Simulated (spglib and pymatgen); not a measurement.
Space group Immm (No. 71); a = 9.2466 Å, b = 9.4705 Å, c = 10.0083 Å, α = 90.00°, β = 90.00°, γ = 90.00°

| atom | site | symmetry | x | y | z |
|---|---|---|---|---|---|
| Tm | 8l | m.. | 0.0000 | 0.2942 | 0.2671 |
| Tm | 8m | .m. | 0.1921 | 0.0000 | 0.3268 |
| Tm | 8n | ..m | 0.2041 | 0.1811 | 0.0000 |
| Ni | 4h | m2m | 0.0000 | 0.1472 | 0.5000 |
| Ni | 4i | mm2 | 0.0000 | 0.0000 | 0.1282 |
| Sn | 2b | mmm | 0.5000 | 0.0000 | 0.0000 |
| Sn | 2d | mmm | 0.0000 | 0.5000 | 0.0000 |

**Question.** List the strongest reflections for Co Kα radiation (λ = 1.79026 Å).

**Answer.** Simulated powder pattern, Co Kα, λ = 1.79026 Å (kinematic, ideal powder, no thermal factors, no anomalous dispersion; the 30 strongest lines at most, above 1 %, up to 2θ = 90°):

```
2θ (°)  I/Imax (%)          hkl
------  ----------  -----------
30.57           14        (202)
31.40          5.8        (220)
33.06           18        (013)
33.15          6.1        (103)
34.59           21        (031)
35.57           31        (310)
37.85          100        (222)
40.26           40        (213)
40.85           56        (132)
41.56           34        (231)
41.92           16        (004)
41.94           24        (321)
44.43           10        (040)
44.98          6.6        (114)
45.56           18        (400)
46.58           18        (303)
47.74           17        (024)
63.63          7.0        (404)
63.94           10        (035)
67.20          9.9  (503)+(116)
67.38           16        (350)
68.91          9.1        (325)
69.10          7.2        (060)
69.57          7.0        (206)
70.47           14        (253)
71.02          5.9        (600)
72.14           29        (532)
73.82          6.2        (154)
82.61          8.2        (354)
87.47          7.5        (363)
```

The structure is the DFT-relaxed one (GGA, GGA+U or r2SCAN) of Materials Project entry mp-1188573. Worked out with spglib and pymatgen to 0.01 Å.
